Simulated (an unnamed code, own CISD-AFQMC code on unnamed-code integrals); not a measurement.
CHNOSi, SMILES `[C-]#[N+][Si]O` (lower singlet) (charge 0, multiplicity 1). This singlet lies 2.52 eV below the relaxed triplet at the level frozen-core CCSD(T)/cc-pVTZ // PBE0-D3(BJ)/def2-TZVP (unnamed code).

Cartesian coordinates (Å):
```xyz
5

C      2.1071    -0.5369     0.1126
N      1.0739     0.0088    -0.0214
Si    -0.2703     1.1470    -0.3151
O     -1.5300     0.1488    -0.0145
H     -1.3808    -0.7677     0.2384
```
Charge 0, multiplicity 1.

Frozen-core correlation energies in cc-pVDZ at a geometry from PBE0-D3(BJ)/def2-TZVP, on an HF energy of -456.71627 Ha (<S^2> = 0.00). Wave-function levels are from the unnamed code, the walk from an own CISD-AFQMC code on the unnamed code integrals (time step 0.005/Ha, trial state from CCSD amplitudes, largest double 0.09).

| level | correlation energy (mHa) |
|---|---|
| MP2 | -523.2 |
| CCSD | -548.2 |
| CCSD(T) | -567.9 |

Problem. What correlation energy does phaseless AFQMC give, and where does it lie among these levels?

Solution. -570.1 ± 0.4 mHa (one standard error). AFQMC minus each level: MP2 -46.8 mHa, CCSD -21.9 mHa, CCSD(T) -2.2 mHa.
